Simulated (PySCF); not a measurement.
A homologous series of growing length: n-germane fluoro/fluoro. Isolated molecules, 0 K electronic values unless said otherwise. One relaxed conformer stands for each flexible species; it need not be the lowest. Strings in code marks are SMILES.

Method: PBE0-D3(BJ)/def2-TZVP // PBE-D3(BJ)/def2-SVP in PySCF 2.14.0. 

```tsv
n	species	HOMO–LUMO gap (eV)
2	`[F][GeH2][GeH2][F]` (F–Ge–Ge–F torsion 177°)	7.19
3	`[F][GeH2][GeH2][GeH2][F]` (F–Ge–Ge–Ge torsion 178°, Ge–Ge–Ge–F torsion 178°)	6.85
4	`[F][GeH2][GeH2][GeH2][GeH2][F]`	6.57
5	`[F][GeH2][GeH2][GeH2][GeH2][GeH2][F]`	6.18
6	`[GeH2]([GeH2][GeH2][GeH2][GeH2][F])[GeH2][F]`	5.92
7	`[GeH2]([GeH2][GeH2][F])[GeH2][GeH2][GeH2][GeH2][F]`	5.74
8	`[F][GeH2][GeH2][GeH2][GeH2][GeH2][GeH2][GeH2][GeH2][F]`	5.58
```

Fit the HOMO–LUMO gap to a + b/n by least squares and give the limit of the infinite chain.

a = 5.23 eV and b = 4.31 eV, with a largest residual of 0.26 eV. The limit a is a rough one, since such series level off at large n.
